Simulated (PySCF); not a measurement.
Computed Raman spectrum (relative Raman activity) of a molecule CH6O2Si2. Coordinates come from a ωB97X-D3(BJ)/def2-SVP optimisation. Other conformers were not sampled. Computed with PySCF with ωB97X-D3(BJ)/def2-SVP. Frequencies are harmonic and unscaled.

Lines under 2 % of the strongest are left out, and lines within 2 cm⁻¹ are merged.

```json
[
 {"ν (cm⁻¹)": "407", "relative intensity": "5.0"},
 {"ν (cm⁻¹)": "433", "relative intensity": "3.5"},
 {"ν (cm⁻¹)": "476", "relative intensity": "5.5"},
 {"ν (cm⁻¹)": "545", "relative intensity": "4.0"},
 {"ν (cm⁻¹)": "609", "relative intensity": "2.8"},
 {"ν (cm⁻¹)": "686", "relative intensity": "3.8"},
 {"ν (cm⁻¹)": "711", "relative intensity": "3.6"},
 {"ν (cm⁻¹)": "759", "relative intensity": "5.3"},
 {"ν (cm⁻¹)": "895", "relative intensity": "3.3"},
 {"ν (cm⁻¹)": "938", "relative intensity": "14"},
 {"ν (cm⁻¹)": "954", "relative intensity": "16"},
 {"ν (cm⁻¹)": "1321", "relative intensity": "2.8"},
 {"ν (cm⁻¹)": "1871", "relative intensity": "3.6"},
 {"ν (cm⁻¹)": "2246", "relative intensity": "70"},
 {"ν (cm⁻¹)": "2256", "relative intensity": "100"},
 {"ν (cm⁻¹)": "2259", "relative intensity": "44"},
 {"ν (cm⁻¹)": "2267", "relative intensity": "83"},
 {"ν (cm⁻¹)": "2279", "relative intensity": "40"},
 {"ν (cm⁻¹)": "3759", "relative intensity": "76"}
]
```

Task: Identify the compound among the candidates.
A) C1O[SiH2]O[SiH2]1
B) O[Si@@H]1C[SiH2]O1
C) [SiH3]C1O[SiH2]O1
D) O=C(O)[SiH2][SiH3]

Result: D, O=C(O)[SiH2][SiH3]
